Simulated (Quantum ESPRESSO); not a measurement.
**Input and output of a self-consistent single point for W (Im-3m, 1 atom in the cell) (Quantum ESPRESSO)**

Method: PBE, SSSP 1.1.2 efficiency (PBE) pseudopotentials (plane waves; Quantum ESPRESSO).

Input:

```fortran
&CONTROL
   calculation = 'scf'
   prefix = 'W'
   outdir = './tmp'
   pseudo_dir = './'
   tprnfor = .true.
   tstress = .true.
/
&SYSTEM
   ibrav = 0
   nat = 1
   ntyp = 1
   ecutwfc = 40
   ecutrho = 320
   occupations = 'smearing'
   smearing = 'fermi-dirac'
   degauss = 0.0073499
/
&ELECTRONS
   conv_thr = 1.0e-11
   mixing_beta = 0.7
/
ATOMIC_SPECIES
W    183.8400  W_pbe_v1.2.uspp.F.UPF
CELL_PARAMETERS {angstrom}
  -1.57210000     1.57210000     1.57210000
   1.57210000    -1.57210000     1.57210000
   1.57210000     1.57210000    -1.57210000
ATOMIC_POSITIONS {crystal}
W     0.00000000    0.00000000    0.00000000
K_POINTS {automatic}
13 13 13  0 0 0
```

The program printed (abridged):

```
     Message from routine setup:
     using ibrav=0 with symmetry is DISCOURAGED, use correct ibrav instead
     G-vector sticks info
     --------------------
     sticks:   dense  smooth     PW     G-vecs:    dense   smooth      PW
     Sum         631     315    103                10149     3559     683

     bravais-lattice index     =            0
     lattice parameter (alat)  =       5.1456  a.u.
     unit-cell volume          =     104.8811 (a.u.)^3
     number of atoms/cell      =            1
     number of atomic types    =            1
     number of electrons       =        14.00
     number of Kohn-Sham states=           11
     kinetic-energy cutoff     =      40.0000  Ry
     charge density cutoff     =     320.0000  Ry
     scf convergence threshold =      1.0E-11
     mixing beta               =       0.7000
     number of iterations used =            8  plain     mixing
     Exchange-correlation= SLA  PW   PBE  PBE
                           (   1   4   3   4   0   0   0)

     crystal axes: (cart. coord. in units of alat)
               a(1) = (  -0.577350   0.577350   0.577350 )
               a(2) = (   0.577350  -0.577350   0.577350 )
               a(3) = (   0.577350   0.577350  -0.577350 )

     reciprocal axes: (cart. coord. in units 2 pi/alat)
               b(1) = (  0.000000  0.866025  0.866025 )
               b(2) = (  0.866025  0.000000  0.866025 )
               b(3) = (  0.866025  0.866025  0.000000 )

     ./W_pbe_v1.2.uspp.F.UPF
     Pseudo is Ultrasoft + core correction, Zval = 14.0
     Using radial grid of  923 points,  8 beta functions with:
     Q(r) pseudized with  6 coefficients,  rinner =    1.350   1.350   1.350
                                                       1.350   1.350   1.350
                                                       1.350

     atomic species   valence    mass     pseudopotential
     W                14.00   183.84000     W ( 1.00)

     48 Sym. Ops., with inversion, found

   Cartesian axes

     site n.     atom                  positions (alat units)
         1        W      tau(   1) = (   0.0000000   0.0000000   0.0000000  )

     number of k points=    84  Fermi-Dirac smearing, width (Ry)=  0.0073
                       cart. coord. in units 2pi/alat
        k(    1) = (   0.0000000   0.0000000   0.0000000), wk =   0.0009103
        k(    2) = (   0.0666173   0.0666173   0.0000000), wk =   0.0109240
        k(    3) = (   0.1332347   0.1332347   0.0000000), wk =   0.0109240
   [... 81 lines left out ...]

     Dense  grid:    10149 G-vectors     FFT dimensions: (  30,  30,  30)

     Smooth grid:     3559 G-vectors     FFT dimensions: (  24,  24,  24)

     Initial potential from superposition of free atoms

     starting charge      13.8997, renormalised to      14.0000

     negative rho (up, down):  6.557E-02 0.000E+00

     Self-consistent Calculation

     iteration #  1     ecut=    40.00 Ry     beta= 0.70
     Davidson diagonalization with overlap
     ethr =  1.00E-02,  avg # of iterations =  3.0

     Threshold (ethr) on eigenvalues was too large:
     Diagonalizing with lowered threshold

     Davidson diagonalization with overlap
     ethr =  3.61E-04,  avg # of iterations =  1.3

     negative rho (up, down):  6.681E-02 0.000E+00

     total energy              =    -159.12587211 Ry
     estimated scf accuracy    <       0.05327946 Ry

     iteration #  2     ecut=    40.00 Ry     beta= 0.70
     Davidson diagonalization with overlap
     ethr =  3.81E-04,  avg # of iterations =  2.0

     negative rho (up, down):  6.815E-02 0.000E+00

     total energy              =    -159.13671361 Ry
     estimated scf accuracy    <       0.00171884 Ry

     iteration #  3     ecut=    40.00 Ry     beta= 0.70
     Davidson diagonalization with overlap
     ethr =  1.23E-05,  avg # of iterations =  2.7

     negative rho (up, down):  6.852E-02 0.000E+00

     total energy              =    -159.13697855 Ry
     estimated scf accuracy    <       0.00009046 Ry

   [... 5 blocks of this kind left out ...]

     iteration #  9     ecut=    40.00 Ry     beta= 0.70
     Davidson diagonalization with overlap
     ethr =  1.80E-13,  avg # of iterations =  2.0

     negative rho (up, down):  6.839E-02 0.000E+00

     total energy              =    -159.13698420 Ry
     estimated scf accuracy    <          1.4E-11 Ry

     iteration # 10     ecut=    40.00 Ry     beta= 0.70
     Davidson diagonalization with overlap
     ethr =  1.00E-13,  avg # of iterations =  2.0

     negative rho (up, down):  6.839E-02 0.000E+00

     End of self-consistent calculation

          k = 0.0000 0.0000 0.0000 (   429 PWs)   bands (ev):

   -50.9818 -14.5124 -14.5124 -14.5124  13.4336  21.9228  21.9228  21.9228
    25.4926  25.4926  37.7340

          k = 0.0666 0.0666 0.0000 (   441 PWs)   bands (ev):

   -50.9735 -14.5992 -14.5400 -14.5138  13.7257  21.7449  21.8786  22.2067
    25.2190  25.4949  37.9800

   [... 82 blocks of this kind left out ...]

     the Fermi energy is    23.2192 ev

!    total energy              =    -159.13698420 Ry
     estimated scf accuracy    <          4.7E-13 Ry
     smearing contrib. (-TS)   =      -0.00070488 Ry
     internal energy E=F+TS    =    -159.13627932 Ry

     The total energy is F=E-TS. E is the sum of the following terms:
     one-electron contribution =     -13.16646545 Ry
     hartree contribution      =      15.37501802 Ry
     xc contribution           =     -41.29627146 Ry
     ewald contribution        =    -120.04856043 Ry

     convergence has been achieved in  10 iterations

     negative rho (up, down):  6.839E-02 0.000E+00

     Forces acting on atoms (cartesian axes, Ry/au):

     atom    1 type  1   force =     0.00000000    0.00000000    0.00000000

     Total force =     0.000000     Total SCF correction =     0.000000

     negative rho (up, down):  6.839E-02 0.000E+00
          total   stress  (Ry/bohr**3)                   (kbar)     P=       86.89
   0.00059068   0.00000000   0.00000000           86.89        0.00        0.00
   0.00000000   0.00059068   0.00000000            0.00       86.89        0.00
   0.00000000   0.00000000   0.00059068            0.00        0.00       86.89

   JOB DONE.
```

The run converged in 10 iterations.

The starting cell has typed, rounded lattice constants, without a prior relaxation at this level. Its lattice was rescaled by up to half a per cent. Spin polarisation is off. With a pressure of about 9 GPa the cell is away from its equilibrium volume at this level.
